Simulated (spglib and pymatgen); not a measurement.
**Sr(GeAu)2 structure problem**

The cell below is in an arbitrary setting: basis, origin, orientation and order of atoms are not standard.

```
Sr(GeAu)2
1.0
   -0.99166     5.24354     2.94430
    4.00155    -1.85116     1.12747
    8.52423     2.23117     0.96297
Au Ge Sr
2 2 1
Cartesian
  2.25246   1.78029   2.07990
  4.01797   6.44323   3.46980
  5.56441   4.31769   3.67586
  4.70757   2.05467   3.00131
  7.89316   2.60557   1.78419
```

**Question.** Reduce this cell to its standard setting and name the space group.

**Answer.** Tetragonal, point group 4/mmm, Pearson symbol tI10; the primitive cell holds 5 atoms. Sites, in one of the equivalent choices of origin:

Space group I4/mmm (No. 139); a = b = 4.551 Å, c = 10.352 Å, α = β = γ = 90.00°

```csv
atom,site,symmetry,x,y,z
Sr,2a,4/mmm,0.0000,0.0000,0.0000
Ge,4e,4mm,0.0000,0.0000,0.3787
Au,4d,-4m2,0.0000,0.5000,0.2500
```

Structure: Materials Project mp-13918, relaxed with DFT. Analysis: spglib and pymatgen, 0.01 Å.
